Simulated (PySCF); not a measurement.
Isomers of C2H2O2. Isolated molecules, 0 K electronic values unless said otherwise. One relaxed conformer stands for each flexible species; it need not be the lowest. Strings in code marks are SMILES.

These are PySCF with B3LYP-D3(BJ)/def2-TZVP values and carry that method's errors. All candidates: neutral, multiplicity 1. B3LYP has the VWN-RPA correlation part, as in Gaussian. Excitations are Tamm–Dancoff values on a coarser integration grid. The basis has no diffuse functions, so Rydberg states are missing or too high.

| Item | Value |
|---|---|
| HOMO–LUMO gap | 4.24 eV |
| LUMO | -3.42 eV |
| T1 excitation (TDA) | 2.01 eV |

Say which member has these values.
(A) `O=C=CO`
(B) `O=C1CO1`
(C) `O=CC=O` (O–C–C–O torsion 180°)

C, `O=CC=O` (O–C–C–O torsion 180°). The others give `O=C1CO1`: 7.68 eV, -0.42 eV, 5.29 eV; `O=C=CO`: 4.72 eV, -1.82 eV, 2.60 eV
